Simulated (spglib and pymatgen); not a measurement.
Space group Imm2 (No. 44); a = 4.4037 Å, b = 20.9231 Å, c = 7.6345 Å, α = 90.00°, β = 90.00°, γ = 90.00°

```csv
atom,site,symmetry,x,y,z
Ho,4d,m..,0.5000,0.1670,0.0429
Ho,4d,m..,0.0000,0.1668,0.4645
Ho,2a,mm2,0.0000,0.0000,0.5487
Ho,2b,mm2,0.0000,0.5000,0.4650
Ge,4d,m..,0.0000,0.0937,0.8448
Ge,4d,m..,0.0000,0.2641,0.1617
Ge,4d,m..,0.5000,0.0649,0.3468
Pd,4d,m..,0.0000,0.0723,0.1776
Pd,4d,m..,0.0000,0.2324,0.8324
Pd,4d,m..,0.0000,0.3955,0.1734
```

Task: List all atoms of the conventional cell.

Result: 36 atoms, in fractional coordinates:

| atom | x | y | z |
|---|---|---|---|
| Ho | 0.0000 | 0.3330 | 0.5429 |
| Ho | 0.0000 | 0.6670 | 0.5429 |
| Ho | 0.5000 | 0.1670 | 0.0429 |
| Ho | 0.5000 | 0.8330 | 0.0429 |
| Ho | 0.0000 | 0.1668 | 0.4645 |
| Ho | 0.0000 | 0.8332 | 0.4645 |
| Ho | 0.5000 | 0.3332 | 0.9645 |
| Ho | 0.5000 | 0.6668 | 0.9645 |
| Ho | 0.0000 | 0.0000 | 0.5487 |
| Ho | 0.5000 | 0.5000 | 0.0487 |
| Ho | 0.0000 | 0.5000 | 0.4650 |
| Ho | 0.5000 | 0.0000 | 0.9650 |
| Ge | 0.0000 | 0.0937 | 0.8448 |
| Ge | 0.0000 | 0.9063 | 0.8448 |
| Ge | 0.5000 | 0.4063 | 0.3448 |
| Ge | 0.5000 | 0.5937 | 0.3448 |
| Ge | 0.0000 | 0.2641 | 0.1617 |
| Ge | 0.0000 | 0.7359 | 0.1617 |
| Ge | 0.5000 | 0.2359 | 0.6617 |
| Ge | 0.5000 | 0.7641 | 0.6617 |
| Ge | 0.0000 | 0.4351 | 0.8468 |
| Ge | 0.0000 | 0.5649 | 0.8468 |
| Ge | 0.5000 | 0.0649 | 0.3468 |
| Ge | 0.5000 | 0.9351 | 0.3468 |
| Pd | 0.0000 | 0.0723 | 0.1776 |
| Pd | 0.0000 | 0.9277 | 0.1776 |
| Pd | 0.5000 | 0.4277 | 0.6776 |
| Pd | 0.5000 | 0.5723 | 0.6776 |
| Pd | 0.0000 | 0.2324 | 0.8324 |
| Pd | 0.0000 | 0.7676 | 0.8324 |
| Pd | 0.5000 | 0.2676 | 0.3324 |
| Pd | 0.5000 | 0.7324 | 0.3324 |
| Pd | 0.0000 | 0.3955 | 0.1734 |
| Pd | 0.0000 | 0.6045 | 0.1734 |
| Pd | 0.5000 | 0.1045 | 0.6734 |
| Pd | 0.5000 | 0.8955 | 0.6734 |

Coordinates from mp-1185164 of the Materials Project (computed, not measured). Analysis: spglib and pymatgen, 0.01 Å.
